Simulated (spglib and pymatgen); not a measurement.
## MgSn(SO$_{4}$)$_{3}$ in R3c

```cif
data_Mg6O72S18Sn6
_chemical_formula_sum 'Mg6 Sn6 S18 O72'
_space_group_name_H-M_alt 'R3c :H'
_space_group_IT_number 161
_space_group_name_Hall 'R 3 -2"c'
_cell_length_a 8.70097
_cell_length_b 8.70097
_cell_length_c 22.46039
_cell_angle_alpha 90.000
_cell_angle_beta 90.000
_cell_angle_gamma 120.000
loop_
_atom_site_label
_atom_site_type_symbol
_atom_site_symmetry_multiplicity
_atom_site_Wyckoff_symbol
_atom_site_fract_x
_atom_site_fract_y
_atom_site_fract_z
_atom_site_occupancy
Mg1 Mg 6 a 0.00000 0.00000 0.14575 1
Sn1 Sn 6 a 0.00000 0.00000 0.35295 1
S1 S 18 b 0.37311 0.04464 0.08166 1
O1 O 18 b 0.17850 0.20763 0.19662 1
O2 O 18 b 0.21630 0.17909 0.30382 1
O3 O 18 b 0.20001 0.02327 0.09220 1
O4 O 18 b 0.02543 0.19787 0.40949 1
```

Problem. Do the factor-group analysis of the Γ-point phonons.

Solution. Point group 3m, 34 atoms in the primitive cell, 102 modes. Γ = 17A1 + 17A2 + 34E. Acoustic: A1 + E. IR active: 16A1 + 33E. Raman active: 16A1 + 33E. Silent: 17A2. (Labels as in phonopy's character tables, standard setting.)

Problem. Which tensor components does the point group allow?

Solution. Point group: 3m
Centre of inversion: no
Chiral (Sohncke) group: no
Spontaneous polarisation: allowed, components z
Dielectric tensor: 2 independent; non-zero ε11, ε22, ε33
Piezoelectric tensor: 4 independent; non-zero d15, d16, d21, d22, d24, d31, d32, d33
Elastic tensor: 6 independent; non-zero C11, C12, C13, C14, C22, C23, C24, C33, C44, C55, C56, C66

(Cartesian frame: a along x, b in the xy plane; Voigt indices.)

Coordinates from mp-2713729 of the Materials Project (computed, not measured). Worked out with spglib and pymatgen to 0.01 Å.
